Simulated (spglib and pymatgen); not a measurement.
# Cs2Se5 in P2₁2₁2₁

Space group P2₁2₁2₁ (No. 19); a = 7.208 Å, b = 7.549 Å, c = 19.059 Å, α = β = γ = 90.00°

| atom | site | symmetry | x | y | z |
|---|---|---|---|---|---|
| Cs | 4a | 1 | 0.1194 | 0.0820 | 0.4869 |
| Cs | 4a | 1 | 0.5805 | 0.2500 | 0.1610 |
| Se | 4a | 1 | 0.9003 | 0.0776 | 0.0208 |
| Se | 4a | 1 | 0.0677 | 0.1242 | 0.1238 |
| Se | 4a | 1 | 0.0443 | 0.8723 | 0.1978 |
| Se | 4a | 1 | 0.2494 | 0.6536 | 0.1508 |
| Se | 4a | 1 | 0.4445 | 0.2538 | 0.3421 |

Question: Expand the sites to the full conventional cell.

Answer: 28 atoms, in fractional coordinates:

```
atom       x       y       z
----  ------  ------  ------
Cs    0.1194  0.0820  0.4869
Cs    0.3806  0.9180  0.9869
Cs    0.6194  0.4180  0.5131
Cs    0.8806  0.5820  0.0131
Cs    0.0805  0.2500  0.8390
Cs    0.4195  0.7500  0.3390
Cs    0.5805  0.2500  0.1610
Cs    0.9195  0.7500  0.6610
Se    0.0997  0.5776  0.4792
Se    0.4003  0.4224  0.9792
Se    0.5997  0.9224  0.5208
Se    0.9003  0.0776  0.0208
Se    0.0677  0.1242  0.1238
Se    0.4323  0.8758  0.6238
Se    0.5677  0.3758  0.8762
Se    0.9323  0.6242  0.3762
Se    0.0443  0.8723  0.1978
Se    0.4557  0.1277  0.6978
Se    0.5443  0.6277  0.8022
Se    0.9557  0.3723  0.3022
Se    0.2494  0.6536  0.1508
Se    0.2506  0.3464  0.6508
Se    0.7494  0.8464  0.8492
Se    0.7506  0.1536  0.3492
Se    0.0555  0.7462  0.8421
Se    0.4445  0.2538  0.3421
Se    0.5555  0.7538  0.1579
Se    0.9445  0.2462  0.6579
```

The structure is the DFT-relaxed one (GGA, GGA+U or r2SCAN) of Materials Project entry mp-541055. (spglib and pymatgen; tolerance 0.01 Å.)
